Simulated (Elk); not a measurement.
```yaml
crystal:
  lattice:
    - [0.00000, 2.68838, 2.68838]
    - [2.68838, 0.00000, 2.68838]
    - [2.68838, 2.68838, 0.00000]
  atoms:
    - { symbol: K, position: [0.00930, 0.00930, 0.99070] }
    - { symbol: F, position: [0.50000, 0.50000, 0.50000] }
```

Method: PBE, all-electron FP-LAPW, Elk's shipped species files, APW+lo basis with extra local orbitals run with Elk.

The set-up and first iterations of an Elk log for KF (I4mm, 2 atoms in the cell):

```
│ Elk code version 10.2.4 │

All units are atomic (Hartree, Bohr, etc.)

│ Ground-state run starting from atomic densities │

Lattice vectors :
   0.000000000       5.080292471       5.080292471
   5.080292471       0.000000000       5.080292471
   5.080292471       5.080292471       0.000000000

Unit cell volume      :    262.2383124
Brillouin zone volume :   0.9458961628

Muffin-tin inner radius fraction :   0.1000000000E-01

Nuclei treated as point charges

Species :    1 (K)
 parameters loaded from : K.in
 name : potassium
 nuclear charge    :   -19.00000000
 electronic charge :    19.00000000
 atomic mass :    71271.84084
 muffin-tin radius :    2.400000000
 number of radial points in muffin-tin :    999
 atomic positions (lattice), magnetic fields (Cartesian) :
   1 :   0.00000000  0.00000000  0.00000000    0.00000000  0.00000000  0.00000000

Species :    2 (F)
 parameters loaded from : F.in
 name : fluorine
   [... lines left out ...]
Maximum |G+k| for APW functions       :    2.286363636
Maximum (1/2)|G+k|²                   :    2.613729339
Maximum |G| for potential and density :    18.00000000
 potential will be trimmed for |G| > 2 gkmax
Constant for pseudocharge density :   11
Radial integration step length :    2

G-vector grid sizes :     42    42    42
Number of G-vectors :    25821

Maximum angular momentum used for
 APW functions                      :   10
 outer part of muffin-tin           :    8
 inner part of muffin-tin           :    4

Total nuclear charge    :   -28.00000000
Total core charge       :    12.00000000
Total valence charge    :    16.00000000
Total excess charge     :    0.000000000
Total electronic charge :    28.00000000

Effective Wigner radius, rₛ :    1.307624855

Number of empty states         :    8
Total number of valence states :   16
Total number of core states    :   12

Conduction state local-orbitals added automatically
Total number of local-orbitals :  202

Exchange-correlation functional :     20     0     0
 Perdew-Burke-Ernzerhof, Phys. Rev. Lett. 77, 3865 (1996)
 gradient requirement :    1
 generalised gradient approximation (GGA)

Smearing type :    3
 Fermi-Dirac
Smearing width :   0.1837470000E-02
Effective electronic temperature (K) :    580.2271348

Mixing type :    3
 Broyden mixing, J. Phys. A: Math. Gen. 17, L317 (1984)

Kohn-Sham potential initialised from atomic data
│ Self-consistent loop started │
│ Loop number : 1 │
 total energy                :     -705.858091122
│ Loop number : 2 │
 total energy                :     -705.790135391
RMS change in Kohn-Sham potential (target) :   0.7104854876     (  0.1000000000E-05)
Absolute change in total energy (target)   :   0.6795573130E-01 (  0.1000000000E-03)
│ Loop number : 3 │
 total energy                :     -705.686683851
RMS change in Kohn-Sham potential (target) :   0.6844057324     (  0.1000000000E-05)
Absolute change in total energy (target)   :   0.1204404731     (  0.1000000000E-03)
│ Loop number : 4 │
 total energy                :     -703.623353904
RMS change in Kohn-Sham potential (target) :   0.2982967574     (  0.1000000000E-05)
Absolute change in total energy (target)   :    2.093440065     (  0.1000000000E-03)
│ Loop number : 5 │
 total energy                :     -702.576854810
RMS change in Kohn-Sham potential (target) :   0.9677542273E-01 (  0.1000000000E-05)
Absolute change in total energy (target)   :    1.569859110     (  0.1000000000E-03)
│ Loop number : 6 │
 total energy                :     -702.254039855
RMS change in Kohn-Sham potential (target) :   0.2682246983E-01 (  0.1000000000E-05)
Absolute change in total energy (target)   :   0.7152797323     (  0.1000000000E-03)
│ Loop number : 7 │
 total energy                :     -702.170267819
RMS change in Kohn-Sham potential (target) :   0.6654863927E-02 (  0.1000000000E-05)
   [... lines left out ...]
```

**Question.** How does the run end?

**Answer.** The run ended unconverged after 200 iterations. It gives no final result for the task that was set. The log goes on:

```
Absolute change in total energy (target)   :    1.859841077     (  0.1000000000E-03)
│ Loop number : 134 │
 total energy                :     -702.296578862
   [... lines left out ...]
RMS change in Kohn-Sham potential (target) :   0.7017696658     (  0.1000000000E-05)
Absolute change in total energy (target)   :    14.12281084     (  0.1000000000E-03)
│ Loop number : 198 │
 total energy                :     -695.188064094
RMS change in Kohn-Sham potential (target) :   0.4973678764     (  0.1000000000E-05)
Absolute change in total energy (target)   :    13.57563899     (  0.1000000000E-03)
│ Loop number : 199 │
 total energy                :     -707.702148975
RMS change in Kohn-Sham potential (target) :   0.3898750447     (  0.1000000000E-05)
Absolute change in total energy (target)   :    9.120175133     (  0.1000000000E-03)
│ Loop number : 200 │
Reached self-consistent loops maximum

Energies :
 Fermi                       :    -0.245307304418E-01
 total energy                :     -701.024205471

Density of states at Fermi energy :   0.5441896656E-07
 (states/Hartree/unit cell)

Estimated indirect band gap :   0.2154337644
 from k-point      7 to k-point      1
Estimated direct band gap   :   0.2156434747
 at k-point      1

Charges :
 core                        :    12.00000000
 valence                     :    16.00000000
 interstitial                :    1.536816893
 muffin-tins (core leakage)
  species :    1 (K)
   atom    1                 :    17.58061952     (  0.1156182012E-06)
  species :    2 (F)
   atom    1                 :    8.882563585     (  0.3797251402E-10)
 total in muffin-tins        :    26.46318311
 total calculated charge     :    27.99992045
 total charge                :    28.00000000
 error                       :   0.7954808747E-04

│ Self-consistent loop stopped │

   [... lines left out ...]
   IBS                       :    -0.00000000    0.00000000   -0.00813396
   total force               :     0.00000000    0.00000000    0.00159189
   total magnitude           :     0.00159189
 species :    2 (F)
  atom :    1
   Hellmann-Feynman          :     0.00000000    0.00000000    0.00075036
   IBS                       :    -0.00000000    0.00000000   -0.00234226
   total force               :     0.00000000    0.00000000   -0.00159189
   total magnitude           :     0.00159189
```

The starting cell has typed, rounded lattice constants, without a prior relaxation at this level. Its lattice was rescaled by up to half a per cent. One atom was moved a little off its site on purpose. Values depend on the basis (sphere radii, cutoffs, local orbitals), which need not be converged.

The run was DFT, PBE, all-electron FP-LAPW, Elk's shipped species files, APW+lo basis with extra local orbitals. Main settings of its input:

- xctype: 20
- rgkmax: 5.03
- stype: 3
- swidth: 0.00183747 Ha
- ngridk: 3 3 3
- tforce: true
- gmaxvr: 18 1/bohr
- lmaxapw: 10
- lmaxo: 8
- nxlo: 2
- lorbcnd: true
- lradstp: 2
